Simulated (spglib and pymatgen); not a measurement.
**NdZnSbO: a form to analyse**

Space group P4/nmm, origin choice 1 (No. 129); a = 4.1938 Å, b = 4.1938 Å, c = 9.6543 Å, α = 90.00°, β = 90.00°, γ = 90.00°

```csv
atom,site,symmetry,x,y,z
Nd,2c,4mm,0.5000,0.0000,0.1161
Zn,2b,-4m2,0.5000,0.5000,0.5000
Sb,2c,4mm,0.0000,0.5000,0.3169
O,2a,-4m2,0.0000,0.0000,0.0000
```

**Question.** With the formal charges Nd +3, Zn +2, Sb -3, O -2, give the electrostatic site potentials and the Ewald energy per formula unit.

**Answer.** Ewald energy -113.85 eV per NdZnSbO (-10985 kJ/mol). Potentials: Nd (2c) -29.72 V, Zn (2b) -12.98 V, Sb (2c) 25.36 V, O (2a) 18.26 V (zero of potential: the cell average). This is the point-charge term alone, without repulsion, polarisation or covalency.

The structure is the DFT-relaxed one (GGA, GGA+U or r2SCAN) of Materials Project entry mp-12516. By spglib and pymatgen, symprec 0.01 Å.
